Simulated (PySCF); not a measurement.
Gas-phase reaction: SiF₂(OH)₂ + SiO(OH)₂ → H₂O + 2 SiHF + 4 O

Computed with PySCF and rigid-rotor harmonic-oscillator thermochemistry at 1 bar. † marks an energy on the PBE0/def2-TZVP geometry and frequencies; other levels use their own. MP2 and CCSD(T) freeze the core. 6-31G* has spherical d functions here. Open shells (unrestricted): O (multiplicity 3); the rest are closed-shell singlets. Spin-orbit splitting is ignored; it lowers the true energy and changes the entropy of O. SiF₂(OH)₂, SiO(OH)₂, SiHF: computed as isolated molecules; such fragments, hydroxides, amides, oligomers or adducts are transient or little studied in the gas. MP2 isn't extrapolated to the basis-set limit. CCSD(T) isn't extrapolated to the basis-set limit.

HF/6-31G* gives ΔH°(298 K) = 1694 kJ.

### Question
What do CCSD(T)/def2-TZVPP†, MP2/def2-SVP†, HF/def2-TZVP† give?

### Answer
CCSD(T)/def2-TZVPP†: 2634 kJ; MP2/def2-SVP†: 2603 kJ; HF/def2-TZVP†: 1834 kJ. For scale, ΔH°(298 K) is 1694 kJ at this level, 2698 kJ at ωB97M-V/def2-TZVP†, and runs from 1694 to 4081 kJ over the 20 levels computed († marks an energy on the PBE0/def2-TZVP geometry).
